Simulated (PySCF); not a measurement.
Gas-phase reaction: 3 Zn + C3H4 (cyclic) + 5 H → 3 ZnCH3

Computed with PySCF and rigid-rotor harmonic-oscillator thermochemistry at 1 bar. † marks an energy on the PBE0/def2-TZVP geometry and frequencies; other levels use their own. Open shells (unrestricted): H (multiplicity 2), ZnCH3 (multiplicity 2); the rest are closed-shell singlets. B3LYP is the form with VWN-RPA correlation. Zn: all electrons, no relativistic terms. ZnCH3: computed as isolated molecules; such fragments, hydroxides, amides, oligomers or adducts are transient or little studied in the gas. The harmonic model lacks anharmonicity and excited electronic states, which grow with temperature; levels with a mode under 35 cm⁻¹ are left out.

```tsv
level	ΔE electronic, kJ	ΔH°(298 K), kJ	ΔS°(298 K), J/K	ΔG°(1800 K), kJ
B3LYP/def2-TZVP†	-1209	-1114	-536	-60
PBE0/def2-SVP†	-1228	-1133	-536	-79
PBE0/def2-TZVP	-1220	-1126	-536	-72
LDA/def2-TZVP†	-1344	-1250	-536	-196
ωB97X-V/def2-TZVP†	-1239	-1144	-536	-90
```
ΔH° is lowest at LDA/def2-TZVP† and highest at B3LYP/def2-TZVP†. No reference value is set beside these.
